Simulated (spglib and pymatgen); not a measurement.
Er(SiPt)2 in I4/mmm

Space group I4/mmm (No. 139); a = b = 4.1791 Å, c = 9.8573 Å, α = β = γ = 90.00°

```csv
atom,site,symmetry,x,y,z
Er,2a,4/mmm,0.0000,0.0000,0.0000
Si,4e,4mm,0.0000,0.0000,0.3828
Pt,4d,-4m2,0.0000,0.5000,0.2500
```

### Question
Do the factor-group analysis of the Γ-point phonons.

### Answer
Point group 4/mmm, 5 atoms in the primitive cell, 15 modes. Γ = A1g + B1g + 2Eg + 3A2u + 3Eu. Acoustic: A2u + Eu. IR active: 2A2u + 2Eu. Raman active: A1g + B1g + 2Eg. Silent: none. (Labels as in phonopy's character tables, standard setting.)

The structure is the DFT-relaxed one (GGA, GGA+U or r2SCAN) of Materials Project entry mp-7107. Analysis: spglib and pymatgen, 0.01 Å.
